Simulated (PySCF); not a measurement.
Gas-phase reaction: GeH2Cl2 + 2 H + GeH2 ⇌ 2 GeH3Cl

Method: PySCF energies plus ideal-gas RRHO corrections (1 bar). † marks an energy on the PBE0/def2-TZVP geometry and frequencies; other levels use their own. MP2 freezes the core. Open shells (unrestricted): H (multiplicity 2); the rest are closed-shell singlets. Ge: all electrons, no relativistic terms. GeH2: computed as isolated molecules; such fragments, hydroxides, amides, oligomers or adducts are transient or little studied in the gas. MP2 isn't extrapolated to the basis-set limit.

BLYP/def2-TZVP† gives ΔH°(298 K) = -571 kJ.

What do M06-2X/def2-TZVP†, PBE/def2-SVP, MP2/def2-TZVPP† give?

M06-2X/def2-TZVP†: -589 kJ; PBE/def2-SVP: -577 kJ; MP2/def2-TZVPP†: -595 kJ. For scale, ΔH°(298 K) is -571 kJ at this level, -594 kJ at ωB97M-V/def2-TZVP†, and runs from -652 to -491 kJ over the 20 levels computed.
